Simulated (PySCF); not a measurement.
C3H10N2Si, SMILES C(/CN)=N\C[SiH3].

Geometry optimised at B3LYP-D3(BJ)/def2-SVP. The structure was generated by enumeration; whether it is a known compound was not checked. The values are those of a single conformer.

Computed with PySCF 2.14.0 with B3LYP-D3(BJ)/def2-SVP.

Frequencies are harmonic and unscaled.

```json
[
 {"mode": "1", "ν (cm⁻¹)": "48", "IR (km/mol)": "0.2", "moving atoms (share of kinetic energy)": "N 40 %, H 26 %, C 20 %, Si 14 %"},
 {"mode": "2", "ν (cm⁻¹)": "99", "IR (km/mol)": "3.0", "moving atoms (share of kinetic energy)": "C 26 %, Si 25 %, N 25 %, H 24 %"},
 {"mode": "3", "ν (cm⁻¹)": "119", "IR (km/mol)": "0.8", "moving atoms (share of kinetic energy)": "C 38 %, H 30 %, N 27 %"},
 {"mode": "4", "ν (cm⁻¹)": "145", "IR (km/mol)": "0.5", "moving atoms (share of kinetic energy)": "H 91 %"},
 {"mode": "5", "ν (cm⁻¹)": "263", "IR (km/mol)": "48.7", "moving atoms (share of kinetic energy)": "H 69 %, C 19 %, N 11 %"},
 {"mode": "6", "ν (cm⁻¹)": "274", "IR (km/mol)": "22.7", "moving atoms (share of kinetic energy)": "N 40 %, H 36 %, C 12 %, Si 12 %"},
 {"mode": "7", "ν (cm⁻¹)": "328", "IR (km/mol)": "10.5", "moving atoms (share of kinetic energy)": "H 51 %, N 24 %, C 23 %"},
 {"mode": "8", "ν (cm⁻¹)": "473", "IR (km/mol)": "6.8", "moving atoms (share of kinetic energy)": "C 39 %, H 33 %, N 25 %"},
 {"mode": "9", "ν (cm⁻¹)": "479", "IR (km/mol)": "2.2", "moving atoms (share of kinetic energy)": "C 36 %, H 33 %, N 24 %"},
 {"mode": "10", "ν (cm⁻¹)": "528", "IR (km/mol)": "11.7", "moving atoms (share of kinetic energy)": "H 89 %"},
 {"mode": "11", "ν (cm⁻¹)": "615", "IR (km/mol)": "20.7", "moving atoms (share of kinetic energy)": "H 53 %, C 17 %, N 15 %, Si 15 %"},
 {"mode": "12", "ν (cm⁻¹)": "737", "IR (km/mol)": "22.4", "moving atoms (share of kinetic energy)": "H 43 %, C 41 %, Si 15 %"},
 {"mode": "13", "ν (cm⁻¹)": "821", "IR (km/mol)": "109.1", "moving atoms (share of kinetic energy)": "H 79 %, N 14 %"},
 {"mode": "14", "ν (cm⁻¹)": "843", "IR (km/mol)": "62.4", "moving atoms (share of kinetic energy)": "H 67 %, C 26 %"},
 {"mode": "15", "ν (cm⁻¹)": "896", "IR (km/mol)": "10.1", "moving atoms (share of kinetic energy)": "H 66 %, C 24 %"},
 {"mode": "16", "ν (cm⁻¹)": "928", "IR (km/mol)": "275.2", "moving atoms (share of kinetic energy)": "H 89 %, Si 10 %"},
 {"mode": "17", "ν (cm⁻¹)": "951", "IR (km/mol)": "44.9", "moving atoms (share of kinetic energy)": "H 97 %"},
 {"mode": "18", "ν (cm⁻¹)": "956", "IR (km/mol)": "46.6", "moving atoms (share of kinetic energy)": "H 96 %"},
 {"mode": "19", "ν (cm⁻¹)": "988", "IR (km/mol)": "6.1", "moving atoms (share of kinetic energy)": "H 69 %, C 26 %"},
 {"mode": "20", "ν (cm⁻¹)": "1051", "IR (km/mol)": "21.4", "moving atoms (share of kinetic energy)": "C 49 %, N 36 %, H 15 %"},
 {"mode": "21", "ν (cm⁻¹)": "1091", "IR (km/mol)": "5.7", "moving atoms (share of kinetic energy)": "C 45 %, N 34 %, H 21 %"},
 {"mode": "22", "ν (cm⁻¹)": "1134", "IR (km/mol)": "5.1", "moving atoms (share of kinetic energy)": "H 53 %, C 41 %"},
 {"mode": "23", "ν (cm⁻¹)": "1167", "IR (km/mol)": "6.0", "moving atoms (share of kinetic energy)": "H 71 %, C 25 %"},
 {"mode": "24", "ν (cm⁻¹)": "1203", "IR (km/mol)": "4.4", "moving atoms (share of kinetic energy)": "H 82 %, C 14 %"},
 {"mode": "25", "ν (cm⁻¹)": "1237", "IR (km/mol)": "2.4", "moving atoms (share of kinetic energy)": "H 76 %, C 21 %"},
 {"mode": "26", "ν (cm⁻¹)": "1299", "IR (km/mol)": "9.0", "moving atoms (share of kinetic energy)": "H 78 %, C 14 %"},
 {"mode": "27", "ν (cm⁻¹)": "1350", "IR (km/mol)": "9.7", "moving atoms (share of kinetic energy)": "H 81 %, N 11 %, C 9 %"},
 {"mode": "28", "ν (cm⁻¹)": "1418", "IR (km/mol)": "15.8", "moving atoms (share of kinetic energy)": "H 59 %, C 32 %, N 8 %"},
 {"mode": "29", "ν (cm⁻¹)": "1444", "IR (km/mol)": "20.9", "moving atoms (share of kinetic energy)": "H 89 %, C 11 %"},
 {"mode": "30", "ν (cm⁻¹)": "1466", "IR (km/mol)": "5.1", "moving atoms (share of kinetic energy)": "H 92 %"},
 {"mode": "31", "ν (cm⁻¹)": "1636", "IR (km/mol)": "18.4", "moving atoms (share of kinetic energy)": "H 91 %"},
 {"mode": "32", "ν (cm⁻¹)": "1771", "IR (km/mol)": "46.2", "moving atoms (share of kinetic energy)": "C 56 %, N 41 %"},
 {"mode": "33", "ν (cm⁻¹)": "2213", "IR (km/mol)": "131.9", "moving atoms (share of kinetic energy)": "H 97 %"},
 {"mode": "34", "ν (cm⁻¹)": "2225", "IR (km/mol)": "89.7", "moving atoms (share of kinetic energy)": "H 97 %"},
 {"mode": "35", "ν (cm⁻¹)": "2238", "IR (km/mol)": "101.5", "moving atoms (share of kinetic energy)": "H 96 %"},
 {"mode": "36", "ν (cm⁻¹)": "2950", "IR (km/mol)": "41.4", "moving atoms (share of kinetic energy)": "H 94 %"},
 {"mode": "37", "ν (cm⁻¹)": "2980", "IR (km/mol)": "4.5", "moving atoms (share of kinetic energy)": "H 93 %"},
 {"mode": "38", "ν (cm⁻¹)": "2982", "IR (km/mol)": "90.0", "moving atoms (share of kinetic energy)": "H 94 %"},
 {"mode": "39", "ν (cm⁻¹)": "3035", "IR (km/mol)": "27.9", "moving atoms (share of kinetic energy)": "H 91 %, C 9 %"},
 {"mode": "40", "ν (cm⁻¹)": "3055", "IR (km/mol)": "11.2", "moving atoms (share of kinetic energy)": "H 91 %, C 9 %"},
 {"mode": "41", "ν (cm⁻¹)": "3494", "IR (km/mol)": "0.8", "moving atoms (share of kinetic energy)": "H 96 %"},
 {"mode": "42", "ν (cm⁻¹)": "3574", "IR (km/mol)": "1.2", "moving atoms (share of kinetic energy)": "H 92 %, N 8 %"}
]
```
